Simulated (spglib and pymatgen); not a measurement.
## Ce$_{3}$NiGe$_{2}$: one structure

Consider the following.

```
Ce3NiGe2
1.0
   11.80202     0.00000     0.00000
    0.00000     4.19203     0.00000
    0.00000     0.00000    11.39492
Ce Ni Ge
12 4 8
Direct
  0.55471   0.25000   0.12227
  0.44529   0.75000   0.87773
  0.94529   0.75000   0.62227
  0.05471   0.25000   0.37773
  0.71698   0.25000   0.79689
  0.28302   0.75000   0.20311
  0.78302   0.75000   0.29689
  0.21698   0.25000   0.70311
  0.88121   0.25000   0.05878
  0.11879   0.75000   0.94122
  0.61879   0.75000   0.55878
  0.38121   0.25000   0.44122
  0.62855   0.25000   0.36877
  0.37145   0.75000   0.63123
  0.87145   0.75000   0.86877
  0.12855   0.25000   0.13123
  0.80299   0.25000   0.49527
  0.19701   0.75000   0.50473
  0.69701   0.75000   0.99527
  0.30299   0.25000   0.00473
  0.97635   0.25000   0.81156
  0.02365   0.75000   0.18844
  0.52365   0.75000   0.31156
  0.47635   0.25000   0.68844
```

### Question
Find the space group, the conventional cell and the occupied Wyckoff positions.

### Answer
Orthorhombic, point group mmm, Pearson symbol oP24; the primitive cell holds 24 atoms. Sites, in one of the equivalent choices of origin:

Space group Pnma (No. 62); a = 11.802 Å, b = 4.192 Å, c = 11.395 Å, α = β = γ = 90.00°

```
atom  site  symmetry       x       y       z
----  ----  --------  ------  ------  ------
Ce      4c       .m.  0.0547  0.2500  0.3777
Ce      4c       .m.  0.2170  0.2500  0.7031
Ce      4c       .m.  0.3812  0.2500  0.4412
Ni      4c       .m.  0.1286  0.2500  0.1312
Ge      4c       .m.  0.3030  0.2500  0.0047
Ge      4c       .m.  0.0236  0.7500  0.1884
```

Coordinates from mp-1191014 of the Materials Project (computed, not measured). Worked out with spglib and pymatgen to 0.01 Å.
